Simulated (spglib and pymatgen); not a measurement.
```cif
data_Mn8Mo4P48
_chemical_formula_sum 'Mn8 Mo4 P48'
_space_group_name_H-M_alt 'C2/c'
_space_group_IT_number 15
_space_group_name_Hall '-C 2yc'
_cell_length_a 15.95989
_cell_length_b 5.71347
_cell_length_c 10.55887
_cell_angle_alpha 90.000
_cell_angle_beta 115.946
_cell_angle_gamma 90.000
loop_
_space_group_symop_operation_xyz
  'x, y, z'
  '-x, -y, -z'
  '-x, y, -z+1/2'
  'x, -y, z+1/2'
  'x+1/2, y+1/2, z'
  '-x+1/2, -y+1/2, -z'
  '-x+1/2, y+1/2, -z+1/2'
  'x+1/2, -y+1/2, z+1/2'
loop_
_atom_site_label
_atom_site_type_symbol
_atom_site_symmetry_multiplicity
_atom_site_Wyckoff_symbol
_atom_site_fract_x
_atom_site_fract_y
_atom_site_fract_z
_atom_site_occupancy
Mn1 Mn 8 f 0.18060 0.19080 0.54600 1
Mo1 Mo 4 e 0.00000 0.69490 0.25000 1
P1 P 8 f 0.22710 0.17730 0.07500 1
P2 P 8 f 0.06180 0.35940 0.16680 1
P3 P 8 f 0.34650 0.32510 0.25860 1
P4 P 8 f 0.03300 0.04550 0.42680 1
P5 P 8 f 0.11670 0.44780 0.00490 1
P6 P 8 f 0.17800 0.17570 0.33650 1
```

Decompose the zone-centre vibrations into irreducible representations and say which are IR or Raman active.

Point group 2/m, 30 atoms in the primitive cell, 90 modes. Γ = 22Ag + 23Bg + 22Au + 23Bu. Acoustic: Au + 2Bu. IR active: 21Au + 21Bu. Raman active: 22Ag + 23Bg. Silent: none. (Labels as in phonopy's character tables, standard setting.)

Can this crystal be polar, piezoelectric or chiral, and how many independent tensor components has it?


```
Property                                                                                                     Value
------------------------  ----------------------------------------------------------------------------------------
Point group                                                                                                    2/m
Centre of inversion                                                                                            yes
Chiral (Sohncke) group                                                                                          no
Spontaneous polarisation                                                                                 forbidden
Dielectric tensor                                                       4 independent; non-zero ε11, ε22, ε33, ε13
Piezoelectric tensor                                                                                      all zero
Elastic tensor            13 independent; non-zero C11, C12, C13, C15, C22, C23, C25, C33, C35, C44, C46, C55, C66
```

(Cartesian frame: b along y, a along x; Voigt indices.)

Coordinates from mp-18302 of the Materials Project (computed, not measured). By spglib and pymatgen, symprec 0.01 Å.
